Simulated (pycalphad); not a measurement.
Source of the numbers: pycalphad with the COST 507 light-alloy database (1999); pressure 1 atm. These are 1990s assessments: newer ones move some temperatures and phases. Amounts are mole fractions of atoms.

**Question.** Give the equilibrium state of Al-1.025Cu-4.21Li (wt.%) at 227 °C.

**Answer.** fcc, fraction 0.720, with <0.01 Cu, 0.73 Li wt.%; ALLI, fraction 0.245, with no Cu, 18.6 Li wt.%; ALCULI_T2, fraction 0.035, with 28.4 Cu, 9.0 Li wt.%.

**Question.** Give the equilibrium state of Al-1.025Cu-4.21Li (wt.%) at 567 °C.

**Answer.** 
```
T = 840.00 K, P = 101325 Pa, N = 1 mol of atoms
G = -37890 J/mol, H = 12028 J/mol, S = 59.43 J/(mol K)  (SER reference)
chemical potentials (J/mol): Al -33683, Cu -90622, Li -60844
phase             fraction      x(Al)      x(Cu)      x(Li)
FCC_A1              0.9651     0.8551     0.0027     0.1422
LIQUID              0.0277     0.7326     0.0457     0.2217
ALLI                0.0072     0.5372       none     0.4628
```

Database names, with the compositions (at.%) that they take in these runs: ALLI: Al 53 Li 46; ALCULI_T2: Al 57 Li 32 Cu 11. FCC_A1 is fcc. An entry "none" or "no" means that the model of the phase leaves that element out.
